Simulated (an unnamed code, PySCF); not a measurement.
trifluoroiodomethane (CF3I), SMILES FC(F)(I)F. Atoms are numbered in the order given.

```xyz
5

F     -1.0783    -0.6225    -1.6475
C      0.0000     0.0000    -1.1938
F      1.0783    -0.6225    -1.6475
F      0.0000     1.2451    -1.6475
I      0.0000     0.0000     0.9863
```
Charge 0, spin multiplicity 1.

Coordinates come from a r2SCAN-D4/def2-SVP optimisation. The def2 effective core potentials stand for the cores of I; spin–orbit coupling is left out.

Two levels are set side by side: PBE-D3(BJ)/def2-SVP (unnamed code) and r2SCAN-D4/def2-SVP (unnamed code). Each level has its own optimised geometry; the coordinates shown are those of the second. Frequencies come from the Hessian of PySCF at each geometry. Differences are taken from unrounded values.

```tsv
quantity	r2SCAN-D4	PBE-D3(BJ)	PBE-D3(BJ) minus r2SCAN-D4
mean bond length (Å)	1.539	1.550	0.011
bond F1–C2 (Å)	1.325	1.334	0.009
bond C2–F3 (Å)	1.325	1.334	0.009
bond C2–F4 (Å)	1.325	1.334	0.009
bond C2–I5 (Å)	2.180	2.197	0.017
highest harmonic wavenumber (cm⁻¹)	1235	1203	-31
mean harmonic wavenumber (cm⁻¹)	687	666	-21
zero-point energy (kcal/mol)	8.84	8.57	-0.27
```
